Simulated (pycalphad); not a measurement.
Computed with pycalphad from the COST 507 light-alloy database (1999), at 1 atm. The database dates from 1999; later assessments differ in places, in temperatures and in the compounds included. Diffusion is slow at the low end, where real alloys seldom reach equilibrium.

Molar enthalpy of Mg-2.302Al-3.196Cu (wt.%) in equilibrium (SER reference):

```json
[
 {"T (K)": "1050", "H (kJ/mol)": "30.04", "phases": "liquid"},
 {"T (K)": "1010", "H (kJ/mol)": "28.68", "phases": "liquid"},
 {"T (K)": "970", "H (kJ/mol)": "27.31", "phases": "liquid"},
 {"T (K)": "930", "H (kJ/mol)": "25.94", "phases": "liquid"},
 {"T (K)": "910", "H (kJ/mol)": "25.26", "phases": "liquid"},
 {"T (K)": "890", "H (kJ/mol)": "21.25", "phases": "liquid + hcp"},
 {"T (K)": "850", "H (kJ/mol)": "16.90", "phases": "hcp + liquid"},
 {"T (K)": "810", "H (kJ/mol)": "14.97", "phases": "hcp + liquid"},
 {"T (K)": "790", "H (kJ/mol)": "13.17", "phases": "hcp + LAVES_C15"},
 {"T (K)": "770", "H (kJ/mol)": "12.56", "phases": "hcp + LAVES_C15"},
 {"T (K)": "730", "H (kJ/mol)": "11.35", "phases": "hcp + LAVES_C15"},
 {"T (K)": "690", "H (kJ/mol)": "10.16", "phases": "hcp + LAVES_C15"},
 {"T (K)": "650", "H (kJ/mol)": "8.88", "phases": "hcp + LAVES_C36"},
 {"T (K)": "610", "H (kJ/mol)": "7.73", "phases": "hcp + LAVES_C36"},
 {"T (K)": "570", "H (kJ/mol)": "6.59", "phases": "hcp + LAVES_C36"},
 {"T (K)": "530", "H (kJ/mol)": "5.47", "phases": "hcp + LAVES_C36"},
 {"T (K)": "490", "H (kJ/mol)": "4.36", "phases": "hcp + LAVES_C36 + QPHASE"},
 {"T (K)": "450", "H (kJ/mol)": "3.21", "phases": "hcp + LAVES_C36 + QPHASE"},
 {"T (K)": "410", "H (kJ/mol)": "2.11", "phases": "hcp + LAVES_C36 + QPHASE"},
 {"T (K)": "370", "H (kJ/mol)": "1.05", "phases": "hcp + QPHASE + LAVES_C36"}
]
```

Cooling from 910 K to 790 K, across the freezing range, releases 12.1 kJ/mol, or 486 J/g. The slope is 34 J/(mol K) in the liquid and 31 J/(mol K) just below the solidus, where it includes any heat of precipitation. Liquidus 901 K, solidus 801 K. Changes were sought between steps of 20 K, so a narrower field can be missed.

Database names, with the compositions (at.%) that they take in these runs: LAVES_C15: Cu 38 Mg 33 Al 27-29; LAVES_C36: Al 33-36 Cu 31-34 Mg 33; QPHASE: Al 44 Mg 38 Cu 19.
